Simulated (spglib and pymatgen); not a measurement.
# Rb2TeO3: a form to analyse

```cif
data_O12Rb8Te4
_chemical_formula_sum 'Rb8 Te4 O12'
_space_group_name_H-M_alt 'C2/m'
_space_group_IT_number 12
_space_group_name_Hall '-C 2y'
_cell_length_a 11.64666
_cell_length_b 6.43607
_cell_length_c 7.51176
_cell_angle_alpha 90.000
_cell_angle_beta 94.942
_cell_angle_gamma 90.000
loop_
_atom_site_label
_atom_site_type_symbol
_atom_site_symmetry_multiplicity
_atom_site_Wyckoff_symbol
_atom_site_fract_x
_atom_site_fract_y
_atom_site_fract_z
_atom_site_occupancy
Rb1 Rb 2 a 0.00000 0.00000 0.00000 1
Rb2 Rb 4 i 0.18158 0.50000 0.13667 1
Rb3 Rb 2 c 0.50000 0.50000 0.50000 1
Te1 Te 4 i 0.33781 0.00000 0.34446 1
O1 O 8 j 0.38776 0.22283 0.21403 1
O2 O 4 i 0.18178 0.00000 0.26956 1
```

Question: Which lines does a powder of this crystal give with neutron radiation (λ = 1.5401 Å)?

Answer: Simulated powder pattern, neutron, λ = 1.5401 Å (kinematic, ideal powder, no thermal factors, coherent scattering alone; the 30 strongest lines at most, above 1 %, up to 2θ = 90°):

```
2θ (°)  I/Imax (%)       hkl
------  ----------  --------
18.50           16  (-2 0 1)
20.11           20     (111)
23.75           25     (002)
26.86           60     (310)
27.19           28  (-2 0 2)
27.69           27     (020)
29.17           84     (112)
33.51           30  (-2 2 1)
34.48           43     (221)
34.76           20  (-3 1 2)
39.20          100  (-2 2 2)
40.93           57     (402)
41.88           17     (420)
46.93           16     (600)
49.90           23     (132)
50.72           33  (-1 1 4)
55.36           59     (620)
57.19           41     (040)
60.49           26     (224)
62.55           22  (-5 3 2)
65.03           29     (712)
66.16           42  (-1 3 4)
68.57           34     (514)
72.70           38     (442)
74.06           32  (-8 2 2)
77.01           17     (640)
78.17           15     (350)
79.28           21     (152)
80.09           18  (-3 1 6)
82.17           23     (534)
```

Structure: Materials Project mp-8248, relaxed with DFT. Analysis: spglib and pymatgen, 0.01 Å.
